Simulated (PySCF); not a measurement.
Gas-phase reaction: GeO₂ + 2 Cl = GeCl₂ + O₂

Computed with PySCF and rigid-rotor harmonic-oscillator thermochemistry at 1 bar. † marks an energy on the PBE0/def2-TZVP geometry and frequencies. CCSD(T) freezes the core. Open shells (unrestricted): Cl (multiplicity 2), O₂ (multiplicity 3); the rest are closed-shell singlets. Spin-orbit splitting is ignored; it lowers the true energy and changes the entropy of Cl. Ge: all electrons, no relativistic terms. GeO₂: computed as isolated molecules; such fragments, hydroxides, amides, oligomers or adducts are transient or little studied in the gas. CCSD(T) isn't extrapolated to the basis-set limit. Warning, large T1 diagnostic: GeO₂ (CCSD(T)/def2-TZVPP†).

ωB97M-V/def2-TZVP† gives ΔH°(298 K) = -381 kJ.

**Question.** What do M06-2X/def2-TZVP†, CCSD(T)/def2-TZVPP†, HF/def2-TZVP† give?

**Answer.** M06-2X/def2-TZVP†: -367 kJ; CCSD(T)/def2-TZVPP†: -305 kJ; HF/def2-TZVP†: -339 kJ. For scale, ΔH°(298 K) is -381 kJ at this level, -378 kJ at ωB97X-V/def2-TZVP†, and runs from -426 to -123 kJ over the 20 levels computed.
